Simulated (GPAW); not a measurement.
# Settings that the conductance of a C4 chain between two Nb chains needs

How do the numerical settings move the conductance of a C4 chain between two Nb chains?

Program: GPAW 26.7.0. Level of theory: GPAW LCAO, PAW setups; Landauer transmission from Green's functions with principal layers (ASE), zero bias. Results are calculated unless marked as measured.

Report form: the programs' logs are mostly left out.

## 1. Set-up

The cell holds 18 atoms: 14 Nb and 4 C. Its edges and angles: a = 9.000 Å, b = 9.000 Å, c = 37.809 Å, α = 90.0°, β = 90.0°, γ = 90.0°. Regions: left lead, 7 atoms (7 Nb); channel, 4 atoms (4 C); right lead, 7 atoms (7 Nb). Vacuum lies along a and b. The structure is stacked along c, and the current runs across the ab planes.

## 2. The reference run

All settings start at ordinary values; they are then varied in turn, with meshes following the cell where its length changes.

Contents of run.py:

```python
import json
import numpy as np
from ase import Atoms
from ase.transport.calculators import TransportCalculator
from gpaw import GPAW, FermiDirac
from gpaw.lcao.tools import get_lcao_hamiltonian
from scipy.linalg import eigh

# The junction with lead layers at both ends, along the third cell vector
device = Atoms(
    ['Nb', 'Nb', 'Nb', 'Nb', 'Nb', 'Nb', 'Nb', 'C', 'C', 'C', 'C', 'Nb', 'Nb', 'Nb', 'Nb', 'Nb', 'Nb', 'Nb'],
    positions=[
        [4.50000, 4.50000, 1.17500],
        [4.50000, 4.50000, 3.52500],
        [4.50000, 4.50000, 5.87500],
        [4.50000, 4.50000, 8.22500],
        [4.50000, 4.50000, 10.57500],
        [4.50000, 4.50000, 12.92500],
        [4.50000, 4.50000, 15.27500],
        [4.50000, 4.50000, 17.00450],
        [4.50000, 4.50000, 18.23450],
        [4.50000, 4.50000, 19.57450],
        [4.50000, 4.50000, 20.80450],
        [4.50000, 4.50000, 22.53400],
        [4.50000, 4.50000, 24.88400],
        [4.50000, 4.50000, 27.23400],
        [4.50000, 4.50000, 29.58400],
        [4.50000, 4.50000, 31.93400],
        [4.50000, 4.50000, 34.28400],
        [4.50000, 4.50000, 36.63400]],
    cell=[[9.0, 0.0, 0.0], [0.0, 9.0, 0.0], [0.0, 0.0, 37.809]],
    pbc=True)

# One principal layer of the lead: the first 5 atoms of the device
lead = Atoms(
    ['Nb', 'Nb', 'Nb', 'Nb', 'Nb'],
    positions=[
        [4.50000, 4.50000, 1.17500],
        [4.50000, 4.50000, 3.52500],
        [4.50000, 4.50000, 5.87500],
        [4.50000, 4.50000, 8.22500],
        [4.50000, 4.50000, 10.57500]],
    cell=[[9.0, 0.0, 0.0], [0.0, 9.0, 0.0], [0.0, 0.0, 11.75]],
    pbc=True)

settings = dict(mode='lcao', basis='szp(dzp)', xc='LDA', h=0.2,
                occupations=FermiDirac(0.1), maxiter=250,
                mixer=dict(beta=0.1, nmaxold=8, weight=100.0),
                convergence=dict(density=0.0001))
energies = np.arange(-2, 2 + 1e-9, 0.05)
eta = 0.0001
n1, n2 = 1, 1
# k and -k transmit alike, so half of the mesh across the current serves
mesh = [(i, j) for i in range(n1) for j in range(n2) if (i, j) <= (-i % n1, -j % n2)]
weights = np.array([1 if (i, j) == (-i % n1, -j % n2) else 2 for i, j in mesh]) / (n1 * n2)

# [... helper functions left out ...]
fermi_lead = ground_state(lead, (1, 1, 10), 'lead.txt')
fermi_device = ground_state(device, (1, 1, 2), 'device.txt')
# [... loop over the mesh left out, but for ...]
        # Shift the lead onto the potential of the device's first layer
        shift = ((H[:, 0, 0] - H0[:, 0, 0]) / S0[0, 0]).real.mean()
# [...]
kT = 8.617333e-5 * 300
bias = [0.1, 0.2, 0.5, 1.0, 1.5, 2.0]
# [... integrals and printing left out ...]
```

On the command line:

```console
$ OMP_NUM_THREADS=1 OPENBLAS_NUM_THREADS=2 python run.py
```

It took 6 min on 2 threads of Intel Xeon Platinum 8259CL at 2.50GHz (Skylake/Cascade Lake), shared host; peak memory 1.4 GiB.

This step gave:

- conductance: 1.938 G₀
- largest coupling past the next principal layer: 1.90e-7 eV
- largest misfit of the first principal layer: 0.08464 eV
- shift that aligns the lead: 0.04567 eV
- basis functions of the junction: 260
- basis functions of a principal layer: 80
- transmission at the Fermi level (one spin): 1.939

One spin. The transmission, zone mean by energy, zero at the Fermi level:

energy (eV), transmission, zone mean and a bar:
```
    -2.00       1.23 ###################
    -1.90       1.37 #####################
    -1.80       1.50 #######################
    -1.70       1.63 #########################
    -1.55       1.77 ###########################
    -1.45       1.83 ############################
    -1.35       1.86 #############################
    -1.25       1.86 #############################
    -1.15       1.85 #############################
    -1.05       1.83 ############################
    -0.90       1.80 ############################
    -0.80       1.79 ############################
    -0.70       1.80 ############################
    -0.60       1.82 ############################
    -0.50       1.84 ############################
    -0.40       1.87 #############################
    -0.25       1.91 #############################
    -0.15       1.93 ##############################
    -0.05       1.94 ##############################
     0.00       1.94 ##############################
     0.05       1.94 ##############################
     0.10       1.94 ##############################
     0.15       1.94 ##############################
     0.25       1.94 ##############################
     0.40       1.93 ##############################
     0.50       1.92 ##############################
     0.60       1.92 ##############################
     0.70       1.92 ##############################
     0.80       1.93 ##############################
     0.90       1.93 ##############################
     1.05       1.93 ##############################
     1.15       1.93 ##############################
     1.25       1.93 ##############################
     1.35       1.91 ##############################
     1.45       1.89 #############################
     1.55       1.88 #############################
     1.70       1.90 #############################
     1.80       1.90 #############################
     1.90       1.37 #####################
     2.00       0.02
```

Not self-consistent under bias; the bias window is split evenly. Current through one cell, from the zero-bias transmission against bias:

```tsv
bias (V)	current through one cell, from the zero-bias transmission (μA)
0.100	15.0
0.200	30.0
0.500	74.9
1.000	149
1.500	221
2.000	293
```

Couplings past the next layer reach 1.9e-7 eV, small enough to drop; the matrix elements of the cell's first layer differ from the bulk lead's by up to 0.085 eV. That layer keeps its own values in the calculation, and only beyond it is the lead taken as perfect. The Fermi levels of lead and junction count from different zeros of potential, one for each periodic cell; with both set to zero, the small remaining shift is what aligns them. By hand: G = 1.938 × 77.48 μS = 150 μS, a resistance of 6.66 kΩ; at 0.1 V a linear junction would pass 15.0 μA, and the integral over the bias window gives 15.0 μA.

## 3. Lead periods between scatterer and principal layer, 14 atoms: buffer = 0

Lead periods next to the scatterer let its potential die away before the semi-infinite lead is joined.

System of this step: C4 chain between two Nb chains. The cell holds 14 atoms: 10 Nb and 4 C. Cell: a = 9.000 Å, b = 9.000 Å, c = 28.409 Å, α = 90.0°, β = 90.0°, γ = 90.0°. Regions: left lead, 5 atoms (5 Nb); channel, 4 atoms (4 C); right lead, 5 atoms (5 Nb). Vacuum lies along a and b. The structure is stacked along c, and the current runs across the ab planes.

run.py, as its differences from that of step 2:

```diff
@@ -10,3 +10,3 @@
 device = Atoms(
-    ['Nb', 'Nb', 'Nb', 'Nb', 'Nb', 'Nb', 'Nb', 'C', 'C', 'C', 'C', 'Nb', 'Nb', 'Nb', 'Nb', 'Nb', 'Nb', 'Nb'],
+    ['Nb', 'Nb', 'Nb', 'Nb', 'Nb', 'C', 'C', 'C', 'C', 'Nb', 'Nb', 'Nb', 'Nb', 'Nb'],
     positions=[
@@ -17,16 +17,12 @@
         [4.50000, 4.50000, 10.57500],
-        [4.50000, 4.50000, 12.92500],
-        [4.50000, 4.50000, 15.27500],
-        [4.50000, 4.50000, 17.00450],
-        [4.50000, 4.50000, 18.23450],
-        [4.50000, 4.50000, 19.57450],
-        [4.50000, 4.50000, 20.80450],
+        [4.50000, 4.50000, 12.30450],
+        [4.50000, 4.50000, 13.53450],
+        [4.50000, 4.50000, 14.87450],
+        [4.50000, 4.50000, 16.10450],
+        [4.50000, 4.50000, 17.83400],
+        [4.50000, 4.50000, 20.18400],
         [4.50000, 4.50000, 22.53400],
         [4.50000, 4.50000, 24.88400],
-        [4.50000, 4.50000, 27.23400],
-        [4.50000, 4.50000, 29.58400],
-        [4.50000, 4.50000, 31.93400],
-        [4.50000, 4.50000, 34.28400],
-        [4.50000, 4.50000, 36.63400]],
-    cell=[[9.0, 0.0, 0.0], [0.0, 9.0, 0.0], [0.0, 0.0, 37.809]],
+        [4.50000, 4.50000, 27.23400]],
+    cell=[[9.0, 0.0, 0.0], [0.0, 9.0, 0.0], [0.0, 0.0, 28.409]],
     pbc=True)
@@ -58,3 +54,3 @@
 fermi_lead = ground_state(lead, (1, 1, 10), 'lead.txt')
-fermi_device = ground_state(device, (1, 1, 2), 'device.txt')
+fermi_device = ground_state(device, (1, 1, 3), 'device.txt')
 # [... loop over the mesh left out, but for ...]
```

Run time: 3.8 min. Hardware: 2 threads; peak memory 1.2 GiB.

This step gave:

```yaml
conductance: 1.949 G₀
largest_misfit_of_the_first_principal_layer: 3.651 eV
shift_that_aligns_the_lead: -0.01700 eV
basis_functions_of_the_junction: 196
transmission_at_the_fermi_level_one_spin: 1.950
```

One spin. Transmission, zone mean against energy, zero at the Fermi level:

```tsv
energy (eV)	transmission, zone mean
-2.000	1.33
-1.800	1.65
-1.600	1.76
-1.400	1.77
-1.200	1.76
-1.000	1.76
-0.800	1.78
-0.600	1.83
-0.400	1.89
-0.200	1.93
0.000	1.95
0.200	1.96
0.400	1.95
0.600	1.94
0.800	1.93
1.000	1.92
1.200	1.92
1.400	1.92
1.600	1.92
1.800	1.91
2.000	0.00153
```

Not self-consistent under bias; the bias window is split evenly. Current through one cell, from the zero-bias transmission against bias:

```tsv
bias (V)	current through one cell, from the zero-bias transmission (μA)
0.100	15.1
0.200	30.2
0.500	75.4
1.000	150
1.500	223
2.000	294
```

The conductance, 1.95 G₀, lies 0.6 % above that of the base run. Couplings past the next layer reach 1.9e-7 eV, small enough to drop; the matrix elements of the cell's first layer differ from the bulk lead's by up to 3.7 eV. That layer keeps its own values in the calculation, and only beyond it is the lead taken as perfect.

## 4. Varying the lead periods between scatterer and principal layer, 16 atoms: buffer = 1

System of this step: C4 chain between two Nb chains. The cell holds 16 atoms: 12 Nb and 4 C. Its edges and angles: a = 9.000 Å, b = 9.000 Å, c = 33.109 Å, α = 90.0°, β = 90.0°, γ = 90.0°. Regions: left lead, 6 atoms (6 Nb); channel, 4 atoms (4 C); right lead, 6 atoms (6 Nb). Vacuum lies along a and b. The structure is stacked along c, and the current runs across the ab planes.

run.py, as its differences from that of step 3:

```diff
@@ -10,3 +10,3 @@
 device = Atoms(
-    ['Nb', 'Nb', 'Nb', 'Nb', 'Nb', 'C', 'C', 'C', 'C', 'Nb', 'Nb', 'Nb', 'Nb', 'Nb'],
+    ['Nb', 'Nb', 'Nb', 'Nb', 'Nb', 'Nb', 'C', 'C', 'C', 'C', 'Nb', 'Nb', 'Nb', 'Nb', 'Nb', 'Nb'],
     positions=[
@@ -17,7 +17,7 @@
         [4.50000, 4.50000, 10.57500],
-        [4.50000, 4.50000, 12.30450],
-        [4.50000, 4.50000, 13.53450],
-        [4.50000, 4.50000, 14.87450],
-        [4.50000, 4.50000, 16.10450],
-        [4.50000, 4.50000, 17.83400],
+        [4.50000, 4.50000, 12.92500],
+        [4.50000, 4.50000, 14.65450],
+        [4.50000, 4.50000, 15.88450],
+        [4.50000, 4.50000, 17.22450],
+        [4.50000, 4.50000, 18.45450],
         [4.50000, 4.50000, 20.18400],
@@ -25,4 +25,6 @@
         [4.50000, 4.50000, 24.88400],
-        [4.50000, 4.50000, 27.23400]],
-    cell=[[9.0, 0.0, 0.0], [0.0, 9.0, 0.0], [0.0, 0.0, 28.409]],
+        [4.50000, 4.50000, 27.23400],
+        [4.50000, 4.50000, 29.58400],
+        [4.50000, 4.50000, 31.93400]],
+    cell=[[9.0, 0.0, 0.0], [0.0, 9.0, 0.0], [0.0, 0.0, 33.109]],
     pbc=True)
```

Run time: 4.3 min. Hardware: 2 threads; peak memory 1.3 GiB.

This step gave:

- conductance: 1.944 G₀
- largest misfit of the first principal layer: 0.1663 eV
- shift that aligns the lead: -0.001346 eV
- basis functions of the junction: 228
- transmission at the Fermi level (one spin): 1.944

One spin. The transmission, zone mean by energy, zero at the Fermi level:

```tsv
energy (eV)	transmission, zone mean
-2.00	1.19
-1.85	1.47
-1.70	1.70
-1.60	1.79
-1.45	1.84
-1.30	1.84
-1.15	1.82
-1.05	1.80
-0.90	1.78
-0.75	1.79
-0.60	1.82
-0.50	1.85
-0.35	1.89
-0.20	1.92
-0.05	1.94
0.00	1.94
0.05	1.95
0.15	1.95
0.20	1.95
0.35	1.94
0.50	1.93
0.60	1.93
0.75	1.92
0.90	1.92
1.05	1.93
1.15	1.93
1.30	1.93
1.45	1.93
1.60	1.90
1.70	1.87
1.85	1.76
2.00	0.00149
```

Not self-consistent under bias; the bias window is split evenly. Table of current through one cell, from the zero-bias transmission by bias:

```tsv
bias (V)	current through one cell, from the zero-bias transmission (μA)
0.100	15.1
0.200	30.1
0.500	75.1
1.000	149
1.500	222
2.000	293
```

The conductance, 1.94 G₀, lies 0.3 % above that of the base run. Couplings past the next layer reach 1.9e-7 eV, small enough to drop; the matrix elements of the cell's first layer differ from the bulk lead's by up to 0.17 eV. That layer keeps its own values in the calculation, and only beyond it is the lead taken as perfect.

## 5. Varying the lead periods between scatterer and principal layer, 22 atoms: buffer = 4

System of this step: C4 chain between two Nb chains. The cell holds 22 atoms: 18 Nb and 4 C. Its edges and angles: a = 9.000 Å, b = 9.000 Å, c = 47.209 Å, α = 90.0°, β = 90.0°, γ = 90.0°. Regions: left lead, 9 atoms (9 Nb); channel, 4 atoms (4 C); right lead, 9 atoms (9 Nb). Vacuum lies along a and b. The structure is stacked along c, and the current runs across the ab planes.

run.py, as its differences from that of step 4:

```diff
@@ -10,3 +10,3 @@
 device = Atoms(
-    ['Nb', 'Nb', 'Nb', 'Nb', 'Nb', 'Nb', 'C', 'C', 'C', 'C', 'Nb', 'Nb', 'Nb', 'Nb', 'Nb', 'Nb'],
+    ['Nb', 'Nb', 'Nb', 'Nb', 'Nb', 'Nb', 'Nb', 'Nb', 'Nb', 'C', 'C', 'C', 'C', 'Nb', 'Nb', 'Nb', 'Nb', 'Nb', 'Nb', 'Nb', 'Nb', 'Nb'],
     positions=[
@@ -18,13 +18,19 @@
         [4.50000, 4.50000, 12.92500],
-        [4.50000, 4.50000, 14.65450],
-        [4.50000, 4.50000, 15.88450],
-        [4.50000, 4.50000, 17.22450],
-        [4.50000, 4.50000, 18.45450],
-        [4.50000, 4.50000, 20.18400],
-        [4.50000, 4.50000, 22.53400],
-        [4.50000, 4.50000, 24.88400],
+        [4.50000, 4.50000, 15.27500],
+        [4.50000, 4.50000, 17.62500],
+        [4.50000, 4.50000, 19.97500],
+        [4.50000, 4.50000, 21.70450],
+        [4.50000, 4.50000, 22.93450],
+        [4.50000, 4.50000, 24.27450],
+        [4.50000, 4.50000, 25.50450],
         [4.50000, 4.50000, 27.23400],
         [4.50000, 4.50000, 29.58400],
-        [4.50000, 4.50000, 31.93400]],
-    cell=[[9.0, 0.0, 0.0], [0.0, 9.0, 0.0], [0.0, 0.0, 33.109]],
+        [4.50000, 4.50000, 31.93400],
+        [4.50000, 4.50000, 34.28400],
+        [4.50000, 4.50000, 36.63400],
+        [4.50000, 4.50000, 38.98400],
+        [4.50000, 4.50000, 41.33400],
+        [4.50000, 4.50000, 43.68400],
+        [4.50000, 4.50000, 46.03400]],
+    cell=[[9.0, 0.0, 0.0], [0.0, 9.0, 0.0], [0.0, 0.0, 47.209]],
     pbc=True)
@@ -56,3 +62,3 @@
 fermi_lead = ground_state(lead, (1, 1, 10), 'lead.txt')
-fermi_device = ground_state(device, (1, 1, 3), 'device.txt')
+fermi_device = ground_state(device, (1, 1, 2), 'device.txt')
 # [... loop over the mesh left out, but for ...]
```

It took 8.6 min on 2 threads; peak memory 1.8 GiB.

The conductance, 1.93 G₀, lies 0.2 % below that of the base run. Couplings past the next layer reach 1.9e-7 eV, small enough to drop; the matrix elements of the cell's first layer differ from the bulk lead's by up to 0.048 eV. That layer keeps its own values in the calculation, and only beyond it is the lead taken as perfect.

## 6. Lead periods between scatterer and principal layer, 26 atoms: buffer = 6

System of this step: C4 chain between two Nb chains. The cell holds 26 atoms: 22 Nb and 4 C. Its edges and angles: a = 9.000 Å, b = 9.000 Å, c = 56.609 Å, α = 90.0°, β = 90.0°, γ = 90.0°. Regions: left lead, 11 atoms (11 Nb); channel, 4 atoms (4 C); right lead, 11 atoms (11 Nb). Vacuum lies along a and b. The structure is stacked along c, and the current runs across the ab planes.

run.py, as its differences from that of step 5:

```diff
@@ -10,3 +10,3 @@
 device = Atoms(
-    ['Nb', 'Nb', 'Nb', 'Nb', 'Nb', 'Nb', 'Nb', 'Nb', 'Nb', 'C', 'C', 'C', 'C', 'Nb', 'Nb', 'Nb', 'Nb', 'Nb', 'Nb', 'Nb', 'Nb', 'Nb'],
+    ['Nb', 'Nb', 'Nb', 'Nb', 'Nb', 'Nb', 'Nb', 'Nb', 'Nb', 'Nb', 'Nb', 'C', 'C', 'C', 'C', 'Nb', 'Nb', 'Nb', 'Nb', 'Nb', 'Nb', 'Nb', 'Nb', 'Nb', 'Nb', 'Nb'],
     positions=[
@@ -21,8 +21,8 @@
         [4.50000, 4.50000, 19.97500],
-        [4.50000, 4.50000, 21.70450],
-        [4.50000, 4.50000, 22.93450],
-        [4.50000, 4.50000, 24.27450],
-        [4.50000, 4.50000, 25.50450],
-        [4.50000, 4.50000, 27.23400],
-        [4.50000, 4.50000, 29.58400],
+        [4.50000, 4.50000, 22.32500],
+        [4.50000, 4.50000, 24.67500],
+        [4.50000, 4.50000, 26.40450],
+        [4.50000, 4.50000, 27.63450],
+        [4.50000, 4.50000, 28.97450],
+        [4.50000, 4.50000, 30.20450],
         [4.50000, 4.50000, 31.93400],
@@ -33,4 +33,8 @@
         [4.50000, 4.50000, 43.68400],
-        [4.50000, 4.50000, 46.03400]],
-    cell=[[9.0, 0.0, 0.0], [0.0, 9.0, 0.0], [0.0, 0.0, 47.209]],
+        [4.50000, 4.50000, 46.03400],
+        [4.50000, 4.50000, 48.38400],
+        [4.50000, 4.50000, 50.73400],
+        [4.50000, 4.50000, 53.08400],
+        [4.50000, 4.50000, 55.43400]],
+    cell=[[9.0, 0.0, 0.0], [0.0, 9.0, 0.0], [0.0, 0.0, 56.609]],
     pbc=True)
```

The job ended after 12 min (2 threads; peak memory 2 GiB).

The conductance, 1.93 G₀, lies 0.5 % below that of the base run. Couplings past the next layer reach 1.9e-7 eV, small enough to drop; the matrix elements of the cell's first layer differ from the bulk lead's by up to 0.037 eV. That layer keeps its own values in the calculation, and only beyond it is the lead taken as perfect.

## 7. Convergence in the lead periods between scatterer and principal layer

The runs and the base run on one axis.

This step: convergence of the conductance (GPAW 26.7.0).

Conductance against lead periods between scatterer and principal layer:

```tsv
lead periods between scatterer and principal layer	conductance (G₀)
0.00	1.95
1.00	1.94
2.00	1.94
4.00	1.93
6.00	1.93
```

(Continued in part 2 of 3.)

[Logs are printed without paths, hosts, clocks, repeated set-up lines and the standing remarks that a program may print on its own settings, such as how far it seeks lower states.]

[Hosts, paths, dates, database ids (printed as entryN), source tags and the programs' standing remarks are cut or masked in the printed files.]
